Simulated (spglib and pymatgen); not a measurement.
## TmSiIr: a form to analyse

```yaml
crystal:
  lattice:
    - [6.73361, 0.00000, 0.00000]
    - [0.00000, 4.17521, 0.00000]
    - [0.00000, 0.00000, 7.39098]
  atoms:
    - { symbol: Tm, position: [0.50401, 0.25000, 0.81201] }
    - { symbol: Tm, position: [0.49599, 0.75000, 0.18799] }
    - { symbol: Tm, position: [0.99599, 0.75000, 0.31201] }
    - { symbol: Tm, position: [0.00401, 0.25000, 0.68799] }
    - { symbol: Si, position: [0.79656, 0.25000, 0.11227] }
    - { symbol: Si, position: [0.20344, 0.75000, 0.88773] }
    - { symbol: Si, position: [0.70344, 0.75000, 0.61227] }
    - { symbol: Si, position: [0.29656, 0.25000, 0.38773] }
    - { symbol: Ir, position: [0.65789, 0.25000, 0.43481] }
    - { symbol: Ir, position: [0.34211, 0.75000, 0.56519] }
    - { symbol: Ir, position: [0.84211, 0.75000, 0.93481] }
    - { symbol: Ir, position: [0.15789, 0.25000, 0.06519] }
```

Question: Convert this structure to an XYZ file.

Answer: 
```xyz
12
Lattice="6.7336 0.0000 0.0000 0.0000 4.1752 0.0000 0.0000 0.0000 7.3910" Properties=species:S:1:pos:R:3 pbc="T T T"
Tm     3.3938     1.0438     6.0015
Tm     3.3398     3.1314     1.3894
Tm     6.7066     3.1314     2.3061
Tm     0.0270     1.0438     5.0849
Si     5.3637     1.0438     0.8298
Si     1.3699     3.1314     6.5612
Si     4.7367     3.1314     4.5253
Si     1.9969     1.0438     2.8657
Ir     4.4300     1.0438     3.2137
Ir     2.3036     3.1314     4.1773
Ir     5.6704     3.1314     6.9092
Ir     1.0632     1.0438     0.4818
```

Structure: Materials Project mp-1207675, relaxed with DFT. Analysis: spglib and pymatgen, 0.01 Å.
